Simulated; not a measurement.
Mean-square displacements in Be, cell Be180, brought to this temperature after a much hotter stage [in the run: mean temperature 1716 K (target 1680 K); density 1.59 g/cm³, volume +16 % from the start crystal's; mean pressure 0.5 GPa against a target of 0; one k-point, which a denser mesh shifts by 0.0 GPa in pressure and 0.03 eV/Å in forces], at 1716 K. Level of theory: PBE (plane waves, PAW).

```tsv
t (ps)	MSD Be (Å²)
0.024	0.196
0.036	0.316
0.052	0.418
0.076	0.525
0.113	0.683
0.164	0.894
0.238	1.19
0.346	1.61
0.505	2.22
0.737	3.05
1.073	4.29
1.562	6.10
2.274	8.89
```

Which species diffuse, and with what coefficients (D = slope/6 at long times)?

All species diffuse (liquid). D(Be) is roughly 6.3 × 10⁻⁵ cm²/s (± 2 % between four groups of atoms; the run of 3.8 ps is short for it).  (1 Å²/ps = 10⁻⁴ cm²/s; fit over 20 to 60 % of the run; no finite-size correction, which would raise a liquid's D by some tens of per cent).
